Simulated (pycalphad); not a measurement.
Effect of W content in Al-W

All values are pycalphad results on the COST 507 light-alloy database (1999) (1 atm), not direct measurements. The database dates from 1999; later assessments differ in places, in temperatures and in the compounds included. Amounts are mole fractions of atoms.

```
alloy            liquidus (K)  first solid  solidus (K)        phases at 890 K
---------------  ------------  -----------  -----------  ---------------------
Al-3.23W (at.%)          1474         AL4W          934   fcc 0.58, AL12W 0.42
Al-4.3W (at.%)           1508         AL4W          934   AL12W 0.56, fcc 0.44
Al-6.45W (at.%)          1551         AL4W          934   AL12W 0.84, fcc 0.16
Al-8.6W (at.%)           1577         AL4W          969  AL12W 0.90, AL5W 0.10
Al-12.9W (at.%)          1607      AL77W23          969  AL5W 0.58, AL12W 0.42
Al-17.2W (at.%)          1649        AL7W3         1150   AL5W 0.84, AL4W 0.16
```

Database names, with the compositions (at.%) that they take in these runs: AL4W: Al 80 W 20; AL5W: Al 83 W 17; AL12W: Al 92 W 8; AL77W23: Al 77 W 23.
